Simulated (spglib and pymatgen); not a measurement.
Simulated powder pattern, Cu Kα1, λ = 1.54056 Å (kinematic, ideal powder, no thermal factors, no anomalous dispersion; the 14 strongest lines at most, above 1 %, up to 2θ = 90°):

```
2θ (°)  I/Imax (%)
------  ----------
25.70          100
29.76           21
42.59           93
50.41           87
52.82          7.4
61.81          7.9
68.07           17
70.10          6.2
77.96           28
83.71           24
```

**Question.** Which structure gives this pattern?
A. Tm2AlNi2, Immm (No. 71), a = 4.1257 Å, b = 5.3078 Å, c = 8.1166 Å, α = β = γ = 90.00°
B. Be4AlNi, F-43m (No. 216), a = b = c = 5.9987 Å, α = β = γ = 90.00°
C. Tb2AlNi2, Immm (No. 71), a = 4.1752 Å, b = 5.3713 Å, c = 8.2936 Å, α = β = γ = 90.00°
D. Be4AlCr, P-3m1 (No. 164), a = b = 4.3067 Å, c = 7.0173 Å, α = β = 90.00°, γ = 120.00°

**Answer.** B, Be4AlNi, F-43m (No. 216), a = b = c = 5.9987 Å, α = β = γ = 90.00°

Other candidates: Tb2AlNi2, DFT-relaxed, Materials Project mp-1069297; Tm2AlNi2, DFT-relaxed, Materials Project mp-1069611; Be4AlCr, DFT-relaxed, Materials Project mp-1227359.

Structure: Materials Project mp-1227279, relaxed with DFT. Worked out with spglib and pymatgen to 0.01 Å.
